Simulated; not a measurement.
YGe₂: one structure

```
CELL_PARAMETERS angstrom
      4.41101     0.00000     0.00000
     -2.20550     3.82005     0.00000
      0.00000     0.00000     3.89890
ATOMIC_POSITIONS crystal
  Y  0.00000 0.00000 0.00000
  Ge 0.33333 0.66667 0.50000
  Ge 0.66667 0.33333 0.50000
```

Task: Give the reciprocal lattice vectors (with 2π) and the volume of the Brillouin zone.

Result: rows in 1/Å:
```
1.4244  0.8224  0.0000
0.0000  1.6448  0.0000
0.0000  0.0000  1.6115
```

Zone volume 3.776 Å⁻³.

Task: Reduce the Γ-centred 11×11×11 Monkhorst–Pack mesh by symmetry and time reversal: how many points are left?

Result: 96 of 1331.

Relaxed structure: PBE, not spin-polarised, no dispersion term. These elements were put into this structure type; it need not be a real phase. Analysis: spglib and pymatgen, 0.01 Å.
